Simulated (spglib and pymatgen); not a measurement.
Zr₂Al₃Zn structure problem

A powder of Zr2Al3Zn is trigonal.

Simulated powder pattern, Cu Kα, λ = 1.54184 Å (kinematic, ideal powder, no thermal factors, no anomalous dispersion; the 18 strongest lines at most, above 1 %, up to 2θ = 90°):

```tsv
2θ (°)	I/Imax (%)
20.91	24
23.87	7.6
33.78	81
34.25	29
39.87	19
40.07	100
40.47	50
41.79	20
53.71	6.1
60.43	15
60.73	11
61.63	14
64.69	23
64.98	24
71.06	19
72.16	18
82.10	12
85.11	11
```

### Question
Assign Miller indices and find the cell.

### Answer
Centring R, a = 5.3064 Å, b = 5.3064 Å, c = 12.7424 Å, α = 90.00°, β = 90.00°, γ = 120.00°. Lines: 20.91° (0003), 23.87° (0 1 -1 2), 33.78° (1 1 -2 0), 34.25° (1 0 -1 4), 39.87° (0 2 -2 1), 40.07° (1 1 -2 3), 40.47° (0 1 -1 5), 41.79° (2 0 -2 2), 53.71° (2 0 -2 5), 60.43° (3 0 -3 0), 60.73° (2 1 -3 4), 61.63° (0 1 -1 8), 64.69° (3 0 -3 3)+(0 3 -3 3), 64.98° (1 2 -3 5), 71.06° (2 2 -4 0), 72.16° (2 0 -2 8), 82.10° (1 2 -3 8), 85.11° (3 1 -4 5). The structure behind the pattern has space group R-3m, hexagonal axes (No. 166); the lines alone need not fix it.

Structure: Materials Project mp-1215442, relaxed with DFT. Analysis: spglib and pymatgen, 0.01 Å.
